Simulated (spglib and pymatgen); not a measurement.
# NdCd₂ structure problem

```
CELL_PARAMETERS angstrom
      5.03943     0.00000     0.00000
     -2.51971     4.36427     0.00000
      0.00000     0.00000     3.48833
ATOMIC_POSITIONS crystal
  Nd 0.00000 0.00000 0.00000
  Cd 0.66667 0.33333 0.50000
  Cd 0.33333 0.66667 0.50000
```

Q: Give the reciprocal lattice vectors (with 2π) and the volume of the Brillouin zone.

A: rows in 1/Å:
```
1.2468  0.7198  0.0000
0.0000  1.4397  0.0000
0.0000  0.0000  1.8012
```

Zone volume 3.233 Å⁻³.

Q: Reduce the Γ-centred 10×10×13 Monkhorst–Pack mesh by symmetry and time reversal: how many points are left?

A: 98 of 1300.

Q: Which high-symmetry points and path would a band plot use?

A: Several could match; the one computed here: the path of Hinuma et al. (seekpath, lattice type hP2): Γ–M, M–K, K–Γ, Γ–A, A–L, L–H, H–A, L–M, H–K.

| point | k1 | k2 | k3 |
|---|---|---|---|
| Γ | 0.0000 | 0.0000 | 0.0000 |
| M | 0.5000 | 0.0000 | 0.0000 |
| K | 0.3333 | 0.3333 | 0.0000 |
| A | 0.0000 | 0.0000 | 0.5000 |
| L | 0.5000 | 0.0000 | 0.5000 |
| H | 0.3333 | 0.3333 | 0.5000 |

The structure is the DFT-relaxed one (GGA, GGA+U or r2SCAN) of Materials Project entry mp-1008865. Worked out with spglib and pymatgen to 0.01 Å.
